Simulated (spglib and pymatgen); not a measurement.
Here is the system:

```
CELL_PARAMETERS angstrom
      7.63309    -1.92644     0.00000
      7.63309     1.92644     0.00000
     -4.85445     0.00000     8.94916
ATOMIC_POSITIONS crystal
  Y  0.86252 0.86252 0.70830
  Y  0.13748 0.13748 0.29170
  Y  0.58868 0.58868 0.95055
  Y  0.41132 0.41132 0.04945
  Cl 0.04756 0.04756 0.73659
  Cl 0.95244 0.95244 0.26341
  Cl 0.22917 0.22917 0.11784
  Cl 0.77083 0.77083 0.88216
  Cl 0.65922 0.65922 0.50800
  Cl 0.34078 0.34078 0.49200
```

Task: Reduce this cell to its standard setting and name the space group.

Result: Monoclinic, point group 2/m, Pearson symbol mS20; the primitive cell holds 10 atoms. Sites, in one of the equivalent choices of origin:

Space group C2/m (No. 12); a = 15.2662 Å, b = 3.8529 Å, c = 10.1810 Å, α = 90.00°, β = 118.48°, γ = 90.00°

```tsv
atom	site	symmetry	x	y	z
Y	4i	m	0.1375	0.0000	0.2917
Y	4i	m	0.4113	0.0000	0.0494
Cl	4i	m	0.0476	0.0000	0.7366
Cl	4i	m	0.2292	0.0000	0.1178
Cl	4i	m	0.3408	0.0000	0.4920
```

Structure: Materials Project mp-27678, relaxed with DFT. (spglib and pymatgen; tolerance 0.01 Å.)
